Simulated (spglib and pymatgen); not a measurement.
Sm2EuS4: one structure

A powder of Sm₂EuS₄ is tetragonal.

Simulated powder pattern, Cu Kα, λ = 1.54184 Å (kinematic, ideal powder, no thermal factors, no anomalous dispersion; the 18 strongest lines at most, above 1 %, up to 2θ = 90°):

| 2θ (°) | I/Imax (%) |
|---|---|
| 25.48 | 100 |
| 25.54 | 49 |
| 33.06 | 44 |
| 33.08 | 47 |
| 33.20 | 45 |
| 39.36 | 28 |
| 39.40 | 28 |
| 39.46 | 26 |
| 47.46 | 19 |
| 47.50 | 19 |
| 47.63 | 20 |
| 49.97 | 12 |
| 50.02 | 26 |
| 54.63 | 16 |
| 54.71 | 11 |
| 54.78 | 12 |
| 67.39 | 14 |
| 67.41 | 11 |

Question: What lattice and cell parameters give these lines?

Answer: Centring I, a = 8.568 Å, b = 8.568 Å, c = 8.530 Å, α = 90.00°, β = 90.00°, γ = 90.00°. Lines: 25.48° (211), 25.54° (112), 33.06° (310), 33.08° (301), 33.20° (103), 39.36° (321), 39.40° (312), 39.46° (213), 47.46° (420), 47.50° (402), 47.63° (204), 49.97° (332), 50.02° (323), 54.63° (431)+(501), 54.71° (413), 54.78° (314), 67.39° (611), 67.41° (532). The structure behind the pattern has space group I-42d (No. 122); the lines alone need not fix it.

Structure: Materials Project mp-675037, relaxed with DFT. Analysis: spglib and pymatgen, 0.01 Å.
